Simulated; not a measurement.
Job for (Z)-1-bromo-1,2-difluoroprop-1-ene (C3H3BrF2), SMILES F/C(=C(/F)C)Br, B3LYP-D3(BJ)/def2-SVP.

Input for the program:
```yaml
crystal:
  periodic: [false, false, false]
  atoms:
    - {symbol: C, position_ang: [-2.79498936, -0.10329078, 0.33112007]}
    - {symbol: C, position_ang: [-1.36101098, 0.29011843, 0.30975765]}
    - {symbol: F, position_ang: [-1.09983771, 1.51180507, 0.80618373]}
    - {symbol: C, position_ang: [-0.34379135, -0.43658329, -0.14367149]}
    - {symbol: F, position_ang: [-0.54387750, -1.65785151, -0.64831773]}
    - {symbol: Br, position_ang: [1.46438642, 0.09666785, -0.15508109]}
    - {symbol: H, position_ang: [-3.37661109, 0.60514542, -0.25820727]}
    - {symbol: H, position_ang: [-3.16574881, -0.07279817, 1.35517497]}
    - {symbol: H, position_ang: [-2.91897757, -1.10277039, -0.07316069]}
basis:
  gaussian:
    orbitals: def2-SVP
hamiltonian:
  xc: b3lyp
  dispersion: d3bj
relax: {f_tol: 0.002, max_steps: 200}
```

It prints:

```
WARN dft: RAYON_NUM_THREADS=1 ignored (pool sized by the plan → 1); use --threads N
Functional definition: B3LYP
integrals: 0.07 GiB planned
1273 factors; integrals over basis functions are off by at most 3.1e-4 eV
mean field: 0.64 GiB planned
mean field evaluation 1: about -78620.0636 eV, gradient 4.4e1 eV
mean field evaluation 2: about -78618.1403 eV, gradient 5.1e1 eV
mean field evaluation 4: about -78624.5166 eV, gradient 4.1e0 eV
mean field evaluation 8: about -78624.5894 eV, gradient 8.4e-2 eV
mean field evaluation 16: about -78624.5894 eV, gradient 3.5e-5 eV
mean field -78624.58938616 eV, -2889.4003662805 hartree, gradient 3.5e-5 eV, S^2 0.000000; 0 other end points of the search recorded, 0 dependent functions left out
the calculation of the forces begins
reference -78624.58961132 eV, -2889.4003745551 hartree; 37, 37 occupied and 80, 80 virtual orbitals, 1273 factors
relax step   1: F+E_penalty+E_count = -78624.92334662 eV  Δ(F+E_penalty+E_count) = +0.000e0 eV  max|allowed force component| = 5.203e-1 eV/Å  Δτ_max = 0.0000 Å  (27 SCF iters, accepted)
these checks for a lower state are left out or cut short: starts, cluster_reference, orbital_swaps, neighbouring_geometries, increment
integrals: 0.07 GiB planned
1273 factors; integrals over basis functions are off by at most 3.2e-4 eV
mean field: 0.64 GiB planned
mean field -78624.60252046 eV, -2889.4008489573 hartree, gradient 1.0e-5 eV, S^2 0.000000; 0 other end points of the search recorded, 0 dependent functions left out
the calculation of the forces begins
reference -78624.60274567 eV, -2889.4008572334 hartree; 37, 37 occupied and 80, 80 virtual orbitals, 1273 factors
relax step   2: F+E_penalty+E_count = -78624.93636700 eV  Δ(F+E_penalty+E_count) = -1.302e-2 eV  max|allowed force component| = 2.020e-1 eV/Å  Δτ_max = 0.0088 Å  (31 SCF iters, accepted)
these checks for a lower state are left out or cut short: starts, cluster_reference, orbital_swaps, neighbouring_geometries, increment
integrals: 0.07 GiB planned
1273 factors; integrals over basis functions are off by at most 3.2e-4 eV
mean field: 0.64 GiB planned
mean field -78624.60401341 eV, -2889.4009038222 hartree, gradient 1.0e-5 eV, S^2 0.000000; 0 other end points of the search recorded, 0 dependent functions left out
the calculation of the forces begins
reference -78624.60423853 eV, -2889.4009120949 hartree; 37, 37 occupied and 80, 80 virtual orbitals, 1273 factors
relax step   3: F+E_penalty+E_count = -78624.93788871 eV  Δ(F+E_penalty+E_count) = -1.522e-3 eV  max|allowed force component| = 3.366e-2 eV/Å  Δτ_max = 0.0042 Å  (31 SCF iters, accepted)
these checks for a lower state are left out or cut short: starts, cluster_reference, orbital_swaps, neighbouring_geometries, increment
integrals: 0.07 GiB planned
1273 factors; integrals over basis functions are off by at most 3.2e-4 eV
mean field: 0.64 GiB planned
mean field evaluation 32: about -78624.6040 eV, gradient 1.2e-1 eV
mean field -78624.60401997 eV, -2889.4009040632 hartree, gradient 1.0e-5 eV, S^2 0.000000; 0 other end points of the search recorded, 0 dependent functions left out
the calculation of the forces begins
reference -78624.60424506 eV, -2889.4009123351 hartree; 37, 37 occupied and 80, 80 virtual orbitals, 1273 factors
relax step   4: F+E_penalty+E_count = -78624.93792073 eV  Δ(F+E_penalty+E_count) = -3.202e-5 eV  max|allowed force component| = 1.179e-2 eV/Å  Δτ_max = 0.0014 Å  (24 SCF iters, accepted)
these checks for a lower state are left out or cut short: starts, cluster_reference, orbital_swaps, neighbouring_geometries, increment
integrals: 0.07 GiB planned
1273 factors; integrals over basis functions are off by at most 3.2e-4 eV
mean field: 0.64 GiB planned
mean field -78624.60401930 eV, -2889.4009040385 hartree, gradient 4.5e-5 eV, S^2 0.000000; 0 other end points of the search recorded, 0 dependent functions left out
the calculation of the forces begins
reference -78624.60424438 eV, -2889.4009123101 hartree; 37, 37 occupied and 80, 80 virtual orbitals, 1273 factors
relax step   5: F+E_penalty+E_count = -78624.93792837 eV  Δ(F+E_penalty+E_count) = -7.638e-6 eV  max|allowed force component| = 3.997e-3 eV/Å  Δτ_max = 0.0014 Å  (21 SCF iters, accepted)
these checks for a lower state are left out or cut short: starts, cluster_reference, orbital_swaps, neighbouring_geometries, increment
integrals: 0.07 GiB planned
1273 factors; integrals over basis functions are off by at most 3.2e-4 eV
mean field: 0.64 GiB planned
mean field -78624.60403394 eV, -2889.4009045764 hartree, gradient 7.7e-5 eV, S^2 0.000000; 0 other end points of the search recorded, 0 dependent functions left out
the calculation of the forces begins
reference -78624.60425902 eV, -2889.4009128482 hartree; 37, 37 occupied and 80, 80 virtual orbitals, 1273 factors
relax step   6: F+E_penalty+E_count = -78624.93793202 eV  Δ(F+E_penalty+E_count) = -3.645e-6 eV  max|allowed force component| = 2.891e-3 eV/Å  Δτ_max = 0.0023 Å  (20 SCF iters, accepted)
these checks for a lower state are left out or cut short: starts, cluster_reference, orbital_swaps, neighbouring_geometries, increment
integrals: 0.07 GiB planned
1273 factors; integrals over basis functions are off by at most 3.2e-4 eV
mean field: 0.64 GiB planned
mean field -78624.60402525 eV, -2889.4009042571 hartree, gradient 4.8e-5 eV, S^2 0.000000; 0 other end points of the search recorded, 0 dependent functions left out
the calculation of the forces begins
reference -78624.60425033 eV, -2889.4009125289 hartree; 37, 37 occupied and 80, 80 virtual orbitals, 1273 factors
relax step   7: F+E_penalty+E_count = -78624.93793297 eV  Δ(F+E_penalty+E_count) = -9.521e-7 eV  max|allowed force component| = 2.228e-3 eV/Å  Δτ_max = 0.0015 Å  (20 SCF iters, accepted)
these checks for a lower state are left out or cut short: starts, cluster_reference, orbital_swaps, neighbouring_geometries, increment
integrals: 0.07 GiB planned
1273 factors; integrals over basis functions are off by at most 3.2e-4 eV
mean field: 0.64 GiB planned
mean field -78624.60402647 eV, -2889.4009043021 hartree, gradient 2.8e-5 eV, S^2 0.000000; 0 other end points of the search recorded, 0 dependent functions left out
the calculation of the forces begins
reference -78624.60425156 eV, -2889.4009125738 hartree; 37, 37 occupied and 80, 80 virtual orbitals, 1273 factors
relax step   8: F+E_penalty+E_count = -78624.93793343 eV  Δ(F+E_penalty+E_count) = -4.604e-7 eV  max|allowed force component| = 8.242e-4 eV/Å  Δτ_max = 0.0003 Å  (19 SCF iters, accepted)
integrals: 0.07 GiB planned
1273 factors; integrals over basis functions are off by at most 3.2e-4 eV
mean field: 0.64 GiB planned
mean field evaluation 64: about -78624.6040 eV, gradient 1.1e-2 eV
mean field -78624.60402647 eV, -2889.4009043021 hartree, gradient 2.8e-5 eV, S^2 0.000000; 1 other end points of the search recorded, 0 dependent functions left out
the calculation of the forces begins
reference -78624.60425156 eV, -2889.4009125738 hartree; 37, 37 occupied and 80, 80 virtual orbitals, 1273 factors
Total energy: -78624.93815851 eV, -2889.4131834281 hartree
Atom 0 at    -2.786867    -0.099278     0.331226 Å, force     0.000182    -0.000387    -0.000443 eV/Å
Atom 1 at    -1.353558     0.297483     0.309687 Å, force    -0.000824     0.000120     0.000242 eV/Å
Atom 2 at    -1.095854     1.517904     0.800376 Å, force     0.000710     0.000179     0.000064 eV/Å
Atom 3 at    -0.338174    -0.446480    -0.146683 Å, force     0.000217     0.000035     0.000098 eV/Å
Atom 4 at    -0.548375    -1.666015    -0.643423 Å, force    -0.000062    -0.000033     0.000071 eV/Å
Atom 5 at     1.458695     0.102752    -0.151088 Å, force     0.000012     0.000137    -0.000098 eV/Å
Atom 6 at    -3.388033     0.613993    -0.256972 Å, force     0.000001    -0.000022     0.000013 eV/Å
Atom 7 at    -3.170437    -0.083915     1.365036 Å, force    -0.000003     0.000024     0.000100 eV/Å
Atom 8 at    -2.917854    -1.106001    -0.084360 Å, force    -0.000232    -0.000054    -0.000047 eV/Å
Dipole moment:    -0.314356    -0.041438     0.024352 e Å
```

Self-consistency was reached.
